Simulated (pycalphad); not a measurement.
Computed with pycalphad from the COST 507 light-alloy database (1999), at 1 atm. These are 1990s assessments: newer ones move some temperatures and phases. Phase fractions are per mole of atoms.

Question: Give the equilibrium state of Mg-2.037Li-0.5364Al (wt.%) at 227 °C.

Answer: 
```
T = 500.00 K, P = 101325 Pa, N = 1 mol of atoms
G = -19190 J/mol, H = 4843 J/mol, S = 48.07 J/(mol K)  (SER reference)
chemical potentials (J/mol): Mg -18101, Li -33221, Al -31540
phase             fraction      x(Mg)      x(Li)      x(Al)
HCP_A3              0.9997     0.9278     0.0678     0.0045
ALLI                0.0003     0.0259     0.4984     0.4757
```

Question: Give the equilibrium state of Mg-2.037Li-0.5364Al (wt.%) at 627 °C.

Answer: 
```
T = 900.00 K, P = 101325 Pa, N = 1 mol of atoms
G = -42104 J/mol, H = 18656 J/mol, S = 67.51 J/(mol K)  (SER reference)
chemical potentials (J/mol): Mg -40410, Li -63102, Al -73720
phase             fraction      x(Mg)      x(Li)      x(Al)
HCP_A3              0.7321     0.9347     0.0625     0.0028
LIQUID              0.2679     0.9077     0.0827     0.0096
```

Database names, with the compositions (at.%) that they take in these runs: ALLI: Li 50 Al 48 Mg 2. HCP_A3 is hcp.
